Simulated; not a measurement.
# Bands, cutoff and cost in G0W0 for MgI2/MgI2 (1T multilayer)

Aim: see how the G0W0 gap of MgI2/MgI2 (1T multilayer) on PBEsol moves with empty bands and screening cutoff, and what each rung costs.

Main program and level: unnamed code; G0W0 on PBEsol, plane waves, PAW.

**1. The structure**

The cell holds 6 atoms: 2 Mg and 4 I. Cell: a = 4.067 Å, b = 4.067 Å, c = 43.100 Å, α = 90.0°, β = 90.0°, γ = 120.0°. It derives from I2Mg1. Regions: layer 1 (MgI2), 3 atoms (1 Mg and 2 I); layer 2 (MgI2), 3 atoms (1 Mg and 2 I). Vacuum lies along c.

As a file:

```cif
data_structure
_symmetry_space_group_name_H-M 'P 1'
_symmetry_Int_Tables_number 1
_cell_length_a 4.0667
_cell_length_b 4.0667
_cell_length_c 43.1000
_cell_angle_alpha 90.000
_cell_angle_beta 90.000
_cell_angle_gamma 120.000
_cell_volume 617.29
loop_
_atom_site_label
_atom_site_type_symbol
_atom_site_fract_x
_atom_site_fract_y
_atom_site_fract_z
_atom_site_occupancy
Mg1 Mg 0.00000 0.00000 0.42340 1
I2 I 0.33333 0.66667 0.46225 1
I3 I 0.66667 0.33333 0.38447 1
Mg4 Mg 0.00000 0.00000 0.57660 1
I5 I 0.33333 0.66667 0.61553 1
I6 I 0.66667 0.33333 0.53775 1
```

The structure was relaxed with PBEsol-D3(BJ). The runs that relaxed it are not among those shown. Spin-orbit coupling is left out unless a step names it. The default PAW set here is soft_2. Its files were made with PBE. The Coulomb interaction is cut off across the vacuum.

**2. 302 empty bands, screening to 36 eV**

G0W0 replaces the xc potential by the self-energy, built once from these orbitals. Only a window of levels is corrected, while the sums run over the empty bands that the input names.

File input.yaml:

```yaml
crystal:
  lattice:
    - [4.0666847973, 0.0, 0.0]
    - [-2.0333423986, 3.5218523436, 0.0]
    - [0.0, 0.0, 43.1]
  atoms:
    - { symbol: Mg, position: [0.0, 0.0, 0.4233971977] }
    - { symbol: I, position: [0.3333333333, 0.6666666667, 0.4622465358] }
    - { symbol: I, position: [0.6666666667, 0.3333333333, 0.384465235] }
    - { symbol: Mg, position: [0.0, 0.0, 0.5766028023] }
    - { symbol: I, position: [0.3333333333, 0.6666666667, 0.615534765] }
    - { symbol: I, position: [0.6666666667, 0.3333333333, 0.5377534642] }
  periodic: [true, true, false]
kpoints:
  mp_grid: { grid: [3, 3, 1] }
hamiltonian:
  xc: pbesol
scf:
  occupations: { method: fixed }
gw:
  n_empty_bands: 302
  ecut_chi: 36
  qp_bands: [v2, c2]
  qp_kpoints: band_edges
  screening: { model: contour_deformation }
```

Launch:

```
$ dft run input.yaml --threads 8 --pin off --max-ram 17510MiB --backend cpu --events-out ev --progress --plain --runs-dir out
```

Numbers of over 12 decimals in the logs are rounded to 6 here.

Output:

```text
Engine: dft, aarch64-unknown-linux-gnu
Pseudopotentials: kind: paw
Pseudopotential: Mg, paw, valence charge 10, recommended cutoff 420 eV (normal), Mg.paw
Pseudopotential: I, paw, valence charge 17, recommended cutoff 420 eV (normal), I.paw
Functional definition: PBEsol
  exchange = pbesol_x
  correlation = pbesol_c
Crystal: 6 atoms, lattice volume = 617.290 Å³
Basis set: ecut = 420 eV, 12025 PW (Γ)
Bands: 53, of which v1, the nominal top of the filled ones, is band 44 counted from 1 (43 counted from 0)
Symmetry: 12 space group operations
Space group: P-3m1 (ITA 164), of the structure as read, at distance tolerance 8.5e-5 Å
k-points: 3 of 9
Non-local potential: Mg, projectors of the file, l = 0: 3, l = 1: 2, l = 2: 1
Non-local potential: I, projectors of the file, l = 0: 2, l = 1: 2, l = 2: 2, l = 3: 2
PAW form: soft (Blöchl's): semilocal exchange-correlation on the pseudo side does not see the compensation charge
PAW frozen core: Mg, regenerated for the run's functional, and the local potential with it (the file was generated under x = pbe(κ = 0.804, μ = 0.219515), c = pbe(β = 0.066725))
PAW frozen core: I, regenerated for the run's functional, and the local potential with it (the file was generated under x = pbe(κ = 0.804, μ = 0.219515), c = pbe(β = 0.066725))
PAW one-centre angular grid: Mg, 110 points (default); XC on 64 Gauss nodes
PAW one-centre angular grid: I, 590 points (default); XC on 64 Gauss nodes
Initial density: superposition of atomic densities (neutral atoms: chi_scale 0, normalization atom), corrected by the library's trained network
Initial wavefunctions: pseudopotential atomic-orbital guess
Functional: x = pbesol(κ = 0.804, μ = 0.123457), c = pbesol(β = 0.046)
SCF iter   1: F=—  HF=-33559.253978 eV  |F-HF|=—  |Δ(HF+E_count)|=         —  Δρ=1.12e-3  dr2=1.07e-2  ethr=1.77e-3  ⟨swp⟩=8.0  Hψ=695  notcnv=0  defer=21
preconditioner: auto → Resta (q_TF=auto, 1.972 Å⁻¹)  ε∞=1.7  [insulator: Δε(μ)=3.888 eV  Ē_g=10.453 eV  n_scr=92 (ndim 8)  ℏωp=8.5 eV  f_vac=0.683  ε∞_Penn≈1.7  vacuum switching on, ρ_ref=7.9e-3 e/Å³]
SCF iter   2: F=—  HF=-33559.247839 eV  |F-HF|=—  |Δ(HF+E_count)|=   6.14e-3  Δρ=5.33e-4  dr2=3.40e-3  ethr=1.21e-5  ⟨swp⟩=5.7  Hψ=407  notcnv=0  defer=21
SCF iter   3: F=—  HF=-33559.247603 eV  |F-HF|=—  |Δ(HF+E_count)|=   2.36e-4  Δρ=2.52e-4  dr2=7.50e-4  ethr=3.87e-6  ⟨swp⟩=5.0  Hψ=306  notcnv=0  defer=21
SCF iter   4: F=—  HF=-33559.247695 eV  |F-HF|=—  |Δ(HF+E_count)|=   9.15e-5  Δρ=9.90e-5  dr2=5.41e-5  ethr=8.53e-7  ⟨swp⟩=3.7  Hψ=204  notcnv=0  defer=21
SCF iter   5: F=—  HF=-33559.247755 eV  |F-HF|=—  |Δ(HF+E_count)|=   6.04e-5  Δρ=2.45e-5  dr2=9.84e-6  ethr=6.15e-8  ⟨swp⟩=3.3  Hψ=271  notcnv=0  defer=20
SCF iter   6: F=—  HF=-33559.247759 eV  |F-HF|=—  |Δ(HF+E_count)|=   3.99e-6  Δρ=7.13e-6  dr2=3.79e-7  ethr=1.12e-8  ⟨swp⟩=3.0  Hψ=211  notcnv=0  defer=20
SCF iter   7: F=-33559.247760 eV  HF=-33559.247760 eV  |F-HF|=1.61e-7  |Δ(HF+E_count)|=   9.32e-7  Δρ=2.12e-6  dr2=3.18e-8  ethr=1.14e-10  ⟨swp⟩=32.3  Hψ=1321  notcnv=0
SCF 1 converged in 7 iterations: F = -33559.247760 eV  dr2 = 3.18e-8
  greatest PAW one-centre occupation: 1.000 electrons in one spin orbital (limit 2), on the Mg atom at site 3 (counted from 0), in its partial waves of l = 0
NSCF: frozen V_eff on 3 k-points
G₀W₀ screening: q 1/3
[... further progress lines ...]
NSCF: frozen V_eff on 1 k-points
SCF converged after 7 iterations
Free energy (F): -33559.247760 eV
Harris-Foulkes:  -33559.247760 eV  (|F-HF|=1.61e-7)
Internal energy: -33559.247760 eV  (E = F + TS)
E sigma→0 (E₀):  -33559.247760 eV
Fermi energy:    -6.207125 eV
--- Per-component energies (eV) ---
  E_band       = -3224.997776
  E_kinetic    = 912.602175
  E_local      = -332523.586315  (includes V_loc(G=0)·N_el)
  E_nonlocal   = -161.352670
  E_hartree    = 165432.237210
  E_xc         = -567.139157
  E_vxc        = -589.634436  (∫ρ·V_xc dr)
  E_paw        = -19511.952526  (= ΣΔE_a)
  E_vpaw       = -1727.478001  (= ΣTr[D̂ρ^β])
  E_aug_tail   = 0.000031  (compensation charges beyond the density's cutoff)
  E_ewald      = 152858.177200
  E_core_change = 1.766293  (= ΣΔE_core)
  E_smearing   = -0.000000  (= −TS)
  E_closure    = -0.000000  (closes the sum)
  Σ components = -33559.247760   (vs F -33559.247760, Δ=0.00e0)
--- Band table (eV) ---
  k-point 0: bands = [... 40 lower, -6.2816, -6.2816, -6.2071, -6.2071, -2.2447, -1.6948 (-1.6948°), -1.4242 (-1.4242°), -1.3597 (-1.3597°), ... 5 higher]
  k-point 1: bands = [... 40 lower, -7.0681, -6.7719, -6.7311, -6.5570, -2.3223, -2.0884, -1.1387, -0.7401, ... 5 higher]
  k-point 2: bands = [... 40 lower, -7.4387, -7.4387, -6.9406, -6.9406, -2.2296, -1.5664, -0.3473, -0.3473, ... 5 higher]
  ° read free of the cell's end (the report's vacuum.weakly_bound_levels)
--- G₀W₀: contour deformation, 6 samples at zero and on the imaginary axis and 0 off it, 9 q-points, 302 empty bands' worth ---
  eigenvalues of the whole cell's RPA ε∞ on this k-mesh (on a slab, of 1 + 4πα/V) = 1.2332, 2.4890, 2.4890; static W/v taken at q = 0 is 0.492999
  bands read: the sum over 346 bands ends inside a degenerate multiplet in 1 slot, whose members it reads at an even weight; the widest, k=0: bands 346 to 347 (counted from 1) at 1/2 each
  gw.qp_kpoints: band_edges: 3 of 3 stored k-points solved, in 1 pass; an edge of the gap read off the rows below is read off those points alone
    ik  band        ε_KS         Σx   Σc(E_QP)       V_xc       Z   E_QP_lin       E_QP  E_QP is
     0    43     -6.2071   -18.0387     2.1885   -15.2801  0.7940    -6.7820    -6.7773  root
     0    44     -6.2071   -18.0387     2.1885   -15.2801  0.7940    -6.7820    -6.7773  root
     0    45     -2.2447    -6.9739    -3.3380   -11.2586  0.8170    -1.2859    -1.2980  root
     0    46     -1.6948    -6.7111    -3.3339   -11.0902  0.8133    -0.6330    -0.6497  root
     1    43     -6.7311   -17.5767     2.2441   -14.6686  0.7886    -7.4021    -7.3951  root
     1    44     -6.5570   -17.7042     2.2106   -14.8915  0.7917    -7.1645    -7.1591  root
     1    45     -2.3223    -6.5083    -3.3313   -10.8238  0.8071    -1.3245    -1.3380  root
     1    46     -2.0884    -6.2796    -3.3925   -10.6776  0.8055    -1.0682    -1.0830  root
     2    43     -6.9406   -17.1738     2.1651   -14.4025  0.7906    -7.5524    -7.5468  root
     2    44     -6.9406   -17.1738     2.1651   -14.4025  0.7906    -7.5524    -7.5468  root
     2    45     -2.2296    -6.4755    -3.2043   -10.5996  0.8092    -1.2985    -1.3099  root
     2    46     -1.5664    -7.2290    -3.3288   -11.6640  0.8022    -0.4411    -0.4603  root
```

Elapsed: 23 s, on 8 threads of Arm Neoverse V1, shared host; peak memory 2.3 GiB.

This step gave:

```yaml
bands_summed: 346
plane_waves_in_the_screening_matrix: 253
q_points_in_the_mesh: 9
g0w0_gap_on_the_mesh: 5.439 eV
k_of_the_valence_top: 0, 0, 0
k_of_the_conduction_bottom: 0, 0.3333, 0
starting_gap_on_the_mesh: 3.885 eV
z_at_the_valence_top: 0.7940
z_at_the_conduction_bottom: 0.8071
least_direct_g0w0_gap_on_the_computed_points: 5.479 eV
```

The gap on the mesh goes from 3.88 eV to 5.44 eV, a correction of +1.55 eV. Between the two edge states, bare exchange in place of the xc potential would open the gap by 7.07 eV, and correlation takes back 5.52 eV.

**3. 734 empty bands, screening to 65 eV**

Another rung: the empty bands reach about as high as the screening cutoff, so the two stay in balance.

input.yaml, as its differences from that of step 2:

```diff
@@ -19,5 +19,6 @@
   occupations: { method: fixed }
+  convergence: { dr2_threshold: 1.0e-10 }
 gw:
-  n_empty_bands: 302
-  ecut_chi: 36
+  n_empty_bands: 734
+  ecut_chi: 65.0
   qp_bands: [v2, c2]
```

Output:

```text
[...]
Crystal: 6 atoms, lattice volume = 617.290 Å³
Basis set: ecut = 420 eV, 12025 PW (Γ)
Bands: 53, of which v1, the nominal top of the filled ones, is band 44 counted from 1 (43 counted from 0)
[... 1 set-up line left out ...]
[...]
k-points: 3 of 9
[...]
SCF iter   1: F=—  HF=-33559.253978 eV  |F-HF|=—  |Δ(HF+E_count)|=         —  Δρ=1.12e-3  dr2=1.07e-2  ethr=1.77e-3  ⟨swp⟩=8.0  Hψ=695  notcnv=0  defer=21
[...]
SCF iter   9: F=-33559.247760 eV  HF=-33559.247760 eV  |F-HF|=2.18e-10  |Δ(HF+E_count)|=   6.53e-9  Δρ=9.14e-8  dr2=6.97e-11  ethr=1.00e-12  ⟨swp⟩=30.3  Hψ=1439  notcnv=0
SCF 1 converged in 9 iterations: F = -33559.247760 eV  dr2 = 6.97e-11
[...]
NSCF: frozen V_eff on 3 k-points
G₀W₀ screening: q 1/3
[... further progress lines ...]
[...]
SCF converged after 9 iterations
Free energy (F): -33559.247760 eV
[...]
Internal energy: -33559.247760 eV  (E = F + TS)
E sigma→0 (E₀):  -33559.247760 eV
Fermi energy:    -6.207103 eV
[...]
--- Band table (eV) ---
  k-point 0: bands = [... 40 lower, -6.2816, -6.2816, -6.2071, -6.2071, -2.2447, -1.6948 (-1.6948°), -1.4241 (-1.4241°), -1.3596 (-1.3596°), ... 5 higher]
  k-point 1: bands = [... 40 lower, -7.0681, -6.7719, -6.7311, -6.5569, -2.3222, -2.0883, -1.1386, -0.7400, ... 5 higher]
  k-point 2: bands = [... 40 lower, -7.4387, -7.4387, -6.9406, -6.9406, -2.2296, -1.5663, -0.3473, -0.3473, ... 5 higher]
  ° read free of the cell's end (the report's vacuum.weakly_bound_levels)
[...]
0    43     -6.2071   -18.0387     1.8559   -15.2801  0.7881    -7.1218    -7.1098  root
     0    44     -6.2071   -18.0387     1.8559   -15.2801  0.7881    -7.1218    -7.1098  root
     0    45     -2.2447    -6.9735    -3.4793   -11.2581  0.8166    -1.4311    -1.4395  root
     0    46     -1.6948    -6.7102    -3.4917   -11.0888  0.8127    -0.7965    -0.8079  root
     1    43     -6.7311   -17.5767     1.9385   -14.6686  0.7833    -7.7159    -7.7007  root
     1    44     -6.5569   -17.7043     1.8938   -14.8915  0.7861    -7.4888    -7.4759  root
     1    45     -2.3222    -6.5083    -3.5326   -10.8238  0.8058    -1.5312    -1.5392  root
     1    46     -2.0883    -6.2796    -3.5936   -10.6776  0.8043    -1.2750    -1.2839  root
     2    43     -6.9406   -17.1738     1.8685   -14.4025  0.7852    -7.8560    -7.8434  root
     2    44     -6.9406   -17.1738     1.8685   -14.4025  0.7852    -7.8560    -7.8434  root
     2    45     -2.2296    -6.4755    -3.4078   -10.5996  0.8076    -1.5068    -1.5133  root
     2    46     -1.5663    -7.2290    -3.5653   -11.6640  0.8002    -0.6855    -0.6966  root
```

Elapsed: 98 s, on 8 threads; peak memory 5.8 GiB; 12 min of CPU time.

This step gave:

- bands summed: 778
- plane waves in the screening matrix: 759
- q-points in the mesh: 9
- G0W0 gap on the mesh: 5.571 eV
- k of the valence top: 0, 0, 0
- k of the conduction bottom: 0, 0.3333, 0
- starting gap on the mesh: 3.885 eV
- Z at the valence top: 0.7881
- Z at the conduction bottom: 0.8058
- least direct G0W0 gap on the computed points: 5.670 eV

Against the run with 3×3×1 mesh, 302 empty bands, screening to 36 eV, the gap moves by +0.13 eV.

**4. The runs together**

Times are wall times on 8 threads of Arm Neoverse V1, shared host, good to a factor of about two.

| mesh | files | frequency | bands summed | cutoff (eV) | start (eV) | G0W0 (eV) | time | host memory (GiB) |
| --- | --- | --- | --- | --- | --- | --- | --- | --- |
| 3×3×1 | default PAW | contour deformation | 346 | 36 | 3.885 | 5.439 | 23 s | 2.3 |
| 3×3×1 | default PAW | contour deformation | 778 | 65 | 3.885 | 5.571 | 98 s | 5.8 |

How the two edges are built up, in eV (the quasiparticle level is the starting level plus Σx plus Σc less Vxc):

| run | edge | start | Σx | Σc | Vxc | Z | QP |
| --- | --- | --- | --- | --- | --- | --- | --- |
| 346 bands | valence top | -6.21 | -18.04 | 2.19 | -15.28 | 0.79 | -6.78 |
| 346 bands | conduction bottom | -2.32 | -6.51 | -3.33 | -10.82 | 0.81 | -1.34 |
| 778 bands | valence top | -6.21 | -18.04 | 1.86 | -15.28 | 0.79 | -7.11 |
| 778 bands | conduction bottom | -2.32 | -6.51 | -3.53 | -10.82 | 0.81 | -1.54 |

**5. Summary of results**

```yaml
346_bands_36_ev: 5.439 eV
778_bands_65_ev: 5.571 eV
estimated_limit_in_bands_and_cutoff: 5.68 eV
mesh_and_start: 3×3×1, PBEsol
```

What this shows: A line in one over the bands through the two rungs gives 5.68 eV, +0.11 eV from the top rung; with two points alone it is an unchecked estimate. The rungs stand 0.24 eV (346 bands) and 0.11 eV (778 bands) from it. From 346 to 778 bands the gap moves by +0.13 eV while the time grows 4.2-fold. Σc changes by −0.33 eV at the valence top and −0.20 eV at the conduction bottom, so the levels themselves move more than the gap between them. The 3×3×1 mesh misses a band edge: over a band path and the mesh of a run apart the PBEsol gap is 3.53 eV, so the G0W0 gap over the zone may lie about 0.36 eV below its value on the mesh. The mesh in the plane is coarse for a sheet; gap and any exciton binding can still move on denser ones. The many-body steps are scalar-relativistic: spin-orbit coupling is not in them.

[Paths, hosts, dates, memory and timing lines, banners, echoed tables and standing remarks are left out of the program output.]

[Logs are printed without paths, hosts, clocks, repeated set-up lines and the standing remarks that a program may print on its own settings, such as how far it seeks lower states.]

[Runs of the session that timed out or met a known fault of the program may be left out.]

[Cells called generated may have been cut or substituted from an entry of the Crystallography Open Database or the Materials Project.]

[Hosts, paths, dates, database ids (printed as entryN), source tags and the programs' standing remarks are cut or masked in the printed files.]
